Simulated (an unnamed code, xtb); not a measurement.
Dissociation curve of PH (cation, charge +1), lowest doublet found (which spin is the ground state isn't settled by this scan).

Levels: GFN1-xTB (xtb); UCCSDT(Q) = CCSDT(Q) on UHF/aug-cc-pVTZ, frozen core in the unnamed code; NEVPT4(SD) = FIC NEVPT4(SD) on CASSCF(5,5)/aug-cc-pVTZ, frozen core in the unnamed code.

Total energies in hartree (comparable only within one method and basis):

| R / Å | GFN1-xTB | UCCSDT(Q) | NEVPT4(SD) |
|---|---|---|---|
| 1.00 | -2.25944 | -340.91196 | -340.90863 |
| 1.08 | -2.33625 | -340.97781 | -340.97442 |
| 1.14 | -2.37180 | -341.01095 | -341.00752 |
| 1.19 | -2.39173 | -341.03059 | -341.02715 |
| 1.25 | -2.40744 | -341.04674 | -341.04339 |
| 1.30 | -2.41560 | -341.05536 | -341.05207 |
| 1.36 | -2.42117 | -341.06120 | -341.05775 |
| 1.39 | -2.42264 | -341.06264 | -341.05915 |
| 1.44 | -2.42361 | -341.06329 | -341.05975 |
| 1.49 | -2.42311 | -341.06215 | -341.05859 |
| 1.55 | -2.42102 | -341.05899 | -341.05541 |
| 1.64 | -2.41560 | -341.05167 | -341.04807 |
| 1.74 | -2.40719 | -341.04132 | -341.03773 |
| 1.86 | -2.39491 | -341.02756 | -341.02397 |
| 2.01 | -2.37855 | -341.01023 | -341.00669 |
| 2.23 | -2.35624 | -340.98753 | -340.98405 |
| 2.43 | -2.33860 | — | -340.96784 |
| 2.70 | -2.31923 | — | -340.95297 |
| 3.05 | — | — | -340.94307 |
| 3.48 | — | — | -340.93843 |

A dash means that the run gave no value there, or that the column was ended at a point which the program doubted or which failed a test of continuity chosen for this set; such a test can also cut sound points.

The scan ran from 1.00 to 4.68 Å; beyond the distances shown full CI changes its symmetry label. The unrestricted determinant behind UCCSDT(Q) is spin-contaminated at 1.00, 1.86 to 4.00 Å (<S²> up to 1.8, against 0.75 for a pure doublet). The natural occupations jump between 1.25 and 1.30 Å in the active space behind NEVPT4(SD).
